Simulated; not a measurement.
Br4Ge (SMILES [Br][Ge]([Br])([Br])[Br]), singlet, at a GFN2-xTB geometry; WB97X/cc-pVDZ.

The program was given this input:
Input for the program:
```yaml
crystal:
  periodic: [false, false, false]
  atoms:
    - {symbol: Br, position_ang: [2.02535694, -0.86834349, 0.82053862]}
    - {symbol: Ge, position_ang: [0.00000000, 0.00000000, -0.00000000]}
    - {symbol: Br, position_ang: [-1.12672042, -1.66192741, -1.22387628]}
    - {symbol: Br, position_ang: [-1.34295025, 0.69271028, 1.80166919]}
    - {symbol: Br, position_ang: [0.44431373, 1.83756062, -1.39833153]}
basis:
  gaussian:
    orbitals: cc-pVDZ
hamiltonian:
  xc: {name: wB97X}
```

What the program printed (banner, timings and long lists left out):

```
Functional definition: wB97X
1589 factors; integrals over basis functions are off by at most 6.0e-4 eV
264 factors; integrals over basis functions are off by at most 3.9e-6 eV
mean field evaluation 1: about -336706.1961 eV, gradient 2.6e1 eV
mean field evaluation 2: about -336706.3968 eV, gradient 2.7e1 eV
mean field evaluation 4: about -336708.4722 eV, gradient 2.7e-1 eV
mean field evaluation 8: about -336708.4728 eV, gradient 3.5e-3 eV
mean field -336708.47284094 eV, -12373.8081477044 hartree, gradient 3.3e-5 eV, S^2 0.000000; 0 other end points of the search recorded, 0 dependent functions left out
reference -336708.47281416 eV, -12373.8081467204 hartree; 86, 86 occupied and 49, 49 virtual orbitals, 1589 factors
Total energy: -336708.47281416 eV, -12373.8081467204 hartree
```
